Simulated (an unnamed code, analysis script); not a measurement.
# SrFeO3: a spin model from a few spirals

Solve by hand for the leading couplings of SrFeO3 from a few spiral energies, and test them on the rest.

Main program and level: unnamed code; PBEsol with U = 4.5 eV on Fe d (ortho-atomic projectors), PAW set soft_1.

The experiments to compare with:

“Neutron diffraction study of spin and charge ordering in SrFeO(3-delta)” (2012, arxiv:1207.0921) reports for SrFeO3, cubic perovskite, by neutron diffraction, magnetic Bragg intensity (stoichiometric floating-zone crystal): ordering temperature (Neel temperature of helical phase I) 133 ± 1 K.

## 1. Set-up

Symmetry: Pm-3m, No. 221, cubic system. The conventional cell has a = 3.829 Å, b = 3.829 Å, c = 3.829 Å, α = 90.00°, β = 90.00°, γ = 90.00°. Nearest to Sr lie 12 O at 2.71 Å. Fe has 6 O at 1.91 Å nearest. Nearest to O lie 2 Fe at 1.91 Å and 4 Sr at 2.71 Å. Farther neighbours and most contacts between anions are not listed.

Structure file:

```cif
data_structure
_symmetry_space_group_name_H-M 'P 1'
_symmetry_Int_Tables_number 1
_cell_length_a 3.8288
_cell_length_b 3.8288
_cell_length_c 3.8288
_cell_angle_alpha 90.000
_cell_angle_beta 90.000
_cell_angle_gamma 90.000
_cell_volume 56.13
loop_
_atom_site_label
_atom_site_type_symbol
_atom_site_fract_x
_atom_site_fract_y
_atom_site_fract_z
_atom_site_occupancy
Sr1 Sr 0.00000 0.00000 0.00000 1
Fe2 Fe 0.50000 0.50000 0.50000 1
O3 O 0.00000 0.50000 0.50000 1
O4 O 0.50000 0.00000 0.50000 1
O5 O 0.50000 0.50000 0.00000 1
```

The cell comes from the Materials Project, a database of computed structures, and the real compound, where it exists, may take another one.

## 2. One of the runs

Contents of input.yaml:

```yaml
crystal:
  lattice:
    - [3.8288137933, 0.0, 0.0]
    - [0.0, 3.8288137933, 0.0]
    - [0.0, 0.0, 3.8288137933]
  atoms:
    - { symbol: Sr, position: [0.0, 0.0, 0.0] }
    - { symbol: Fe, position: [0.5, 0.5, 0.5], spin: 3.4, spin_axis: [1.0, 0.0, 0.0] }
    - { symbol: O, position: [0.0, 0.5, 0.5] }
    - { symbol: O, position: [0.5, 0.0, 0.5] }
    - { symbol: O, position: [0.5, 0.5, 0.0] }
kpoints:
  mp_grid: { grid: [8, 8, 8] }
hamiltonian:
  xc: pbesol
  hubbard:
    projectors: ortho-atomic
    sites: [{ species: Fe, l: d, u_eff: 4.5 }]
  pseudopotentials: { kind: paw, paw: { folder: soft_1 }, xc_functional: pbe }
scf:
  occupations: { method: fermi_dirac, width: 0.05 }
  max_iter: 120
  convergence: { dr2_threshold: 1.0e-08 }
basis:
  ecutwfc: 420.0
magnetization:
  noncollinear: true
  spin_spiral: { q: [0.5, 0.5, 0.5] }
checkpoint:
  read: start
```

The run is started by

```bash
$ dft run input.yaml --threads 2 --pin off --max-ram 4096MiB --backend cpu --events-out ev --progress --plain --runs-dir out
```

Numbers of over 12 decimals in the logs are rounded to 6 here.

The program printed:

```text
[...]
E_vhub       = -8.468717  (the Hubbard potential's part of the band-sum identity)
  E_paw        = -4454.904879  (= ΣΔE_a)
  E_vpaw       = -484.159367  (= ΣTr[D̂ρ^β])
  E_aug_tail   = 0.001634  (compensation charges beyond the density's cutoff)
  E_ewald      = -3693.007883
  E_core_change = 0.419414  (= ΣΔE_core)
  E_smearing   = -0.022279  (= −TS)
  E_closure    = 0.000000  (closes the sum)
  Σ components = -9623.159888   (vs F -9623.159888, Δ=0.00e0)
[key lines of the parts left out:]
SCF converged after 12 iterations
Magnetization: |M| = 3.1895 μB,  M = (+3.1895, -0.0000, +0.0000) μB
Free energy (F): -9623.159888 eV
Fermi energy:    10.416919 eV
```

Run time: 6.2 min. Hardware: 2 threads of Arm Neoverse V1, shared host; peak memory 3.5 GiB; 12 min of CPU time.

## 3. The energies

All runs are this input with another q; energies count from q = 0, for the one Fe atom of the cell, with the moments at 90° to the axis. The moment in the atom's sphere stays within 5 % of 3.40 μB.

| q (reciprocal lattice) | E(q) − E(0) (meV) |
| --- | --- |
| (0, 0.25, 0) | 31.00 |
| (0, 0.5, 0) | 81.69 |
| (0.25, 0.5, 0) | 114.64 |
| (0.5, 0.5, 0) | ? |
| (0.25, 0.25, 0) | 63.67 |
| (0.25, 0.25, 0.25) | 100.95 |
| (0.5, 0.5, 0.5) | 331.79 |

Wanted: the energy at q = (0.5, 0.5, 0).

## 4. The model

With E = −Σ J_ij e_i·e_j over ordered pairs of unit vectors, a spiral of cone angle θ has e_i·e_j = cos²θ + sin²θ cos(2π q·n) for atoms a lattice vector n apart. So E(q) − E(0) = sin²θ Σ_shells J_s c_s(q), with c_s(q) = Σ_n [1 − cos(2π q·n)] over the vectors of shell s; here sin²θ = 1.

The nearest 3 shells of Fe: 6 atoms at 3.83 Å, 12 atoms at 5.41 Å and 8 atoms at 6.63 Å.

| q | c_1 | c_2 | c_3 |
| --- | --- | --- | --- |
| (0, 0.25, 0) | 2 | 8 | 8 |
| (0, 0.5, 0) | 4 | 16 | 16 |
| (0.25, 0.5, 0) | 6 | 16 | 8 |
| (0.5, 0.5, 0) | 8 | 16 | 0 |
| (0.25, 0.25, 0) | 4 | 12 | 8 |
| (0.25, 0.25, 0.25) | 6 | 12 | 8 |
| (0.5, 0.5, 0.5) | 12 | 0 | 16 |

## 5. Solving for the couplings

3 wavevectors fix 3 couplings:

- 4 J_1 + 16 J_2 + 16 J_3 = 81.69 meV, at q = (0, 0.5, 0)
- 6 J_1 + 16 J_2 + 8 J_3 = 114.64 meV, at q = (0.25, 0.5, 0)
- 12 J_1 + 0 J_2 + 16 J_3 = 331.79 meV, at q = (0.5, 0.5, 0.5)

The solution is J_1 = 24.9 meV, J_2 = -3.20 meV and J_3 = 2.10 meV. The other points test it:

| q | from the model (meV) | computed (meV) |
| --- | --- | --- |
| (0, 0.25, 0) | 40.85 | 31.00 |
| (0.25, 0.25, 0) | 77.74 | 63.67 |
| (0.25, 0.25, 0.25) | 127.45 | 100.95 |

At the withheld point, 8 × (24.9) + 16 × (-3.20) + 0 × (2.10) = 148 meV.

## 6. An ordering temperature

In mean field, classical unit spins order at k_BT = (2/3) J(q*), where J(q) = J(0) − Σ J_s c_s(q) and q* makes it largest. Here J(0) = 6 × (24.9) + 12 × (-3.20) + 8 × (2.10) = 127 meV. No wavevector on a grid of twelfths raises it, so q* = 0. T = 2 × 127.5 / (3 × 0.08617) = 986 K.

## 7. Outcome

```json
{"predicted at the withheld point": "148 meV", "computed there": "175 meV", "J_1": "24.9 meV", "J_2": "-3.20 meV", "J_3": "2.10 meV", "mean-field temperature by hand": "986 K"}
```

**Reading.** The model predicts 148 meV at the withheld point, and the run gave 175 meV, a miss of 8.2 % of the energy range, so the prediction fails. The points that fix the couplings were chosen among well-conditioned sets, weighing the miss at the visible test points against simple coefficients; there 3 shells miss by up to 27 meV, 8.0 % of the range. That is too much: this solution does not describe the spirals, and its couplings and temperature are no more than a scale. A least-squares fit of 4 shells to the points with a result, r.m.s. miss 1.5 meV, gives J_1 = 26.5, J_2 = -2.35 and J_3 = 0.876 meV and 929 K. Mean field leaves out fluctuations and runs high. No spin–orbit coupling is included. The state has partly filled levels, and there a U can create or enlarge moments. Energies are free energies at a smearing of 0.05 eV, and with partly filled levels differences shift, at times strongly, as the smearing goes to zero.

Comparison with the measured values:

```
                quantity  measured  mean field on the full fit
ordering temperature (K)       133              929 (+598.1 %)
```

Measured values from arxiv:1207.0921 (2012).

How well it matches: The ordering temperature is off by +598.1 %: a clear miss. Mean-field temperatures run high for given couplings and spin length. No cell relaxation is part of this session.

[Logs and program files are shortened in this print: banners, set-up blocks, solver, clock and traceback lines can be left out without a mark of their own.]

[Logs are printed without paths, hosts, clocks, repeated set-up lines and the standing remarks that a program may print on its own settings, such as how far it seeks lower states.]

[Hosts, paths, dates, database ids (printed as entryN), source tags and the programs' standing remarks are cut or masked in the printed files.]
